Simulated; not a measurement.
## What each level gives and costs: RbBH4 (P1, 6 atoms in the cell)

```
RbBH4
1.0
    0.00000     3.45324     3.45324
    3.45324     0.00000     3.45324
    3.45324     3.45324     0.00000
Rb B H
1 1 4
Cartesian
  0.00346  -0.05695  -0.03151
  3.52671   3.47246   3.56531
  4.17255   4.15352   4.09763
  4.10716   2.72293   2.72490
  2.61453   2.71295   4.21680
  2.84180   4.26128   2.69306
```

Program: an electronic-structure code, default PAW files made with PBE; each row names its functional.

Base settings: basis.ecutwfc = 420 eV; kpoints.mp_grid.grid = 5 5 5; hamiltonian.xc = pbe0; hamiltonian.pseudopotentials = {kind: paw} (the program's default PAW files); scf.occupations.method = fixed.

Differences are taken from PBE0, a reference of convenience: it is no measurement, and no ranking of the functionals follows.

Core times come from one kind of shared machine and are given to one figure; runs under 30 s give none.

The starting cell comes from a database of computed structures (which also holds hypothetical and non-ambient phases and stackings), without a prior relaxation at this level. Its atoms were displaced at random from the sites of space group no. 216. In the base run, forces exceed 1 eV/Å.

| level | gap on the mesh less reference (eV) | largest difference in the force on any atom (eV/Å) | core time / reference (rough) |
|---|---|---|---|
| PBEsol | -2.077 | 0.236 | – |
| HSE06 | -0.750 | 0.005 | 0.9 |
| PBE0 | 0.000 | 0.000 | 1 |

PBEsol ran in under 30 s, against roughly 300 s for PBE0.

Keys are those of the program.
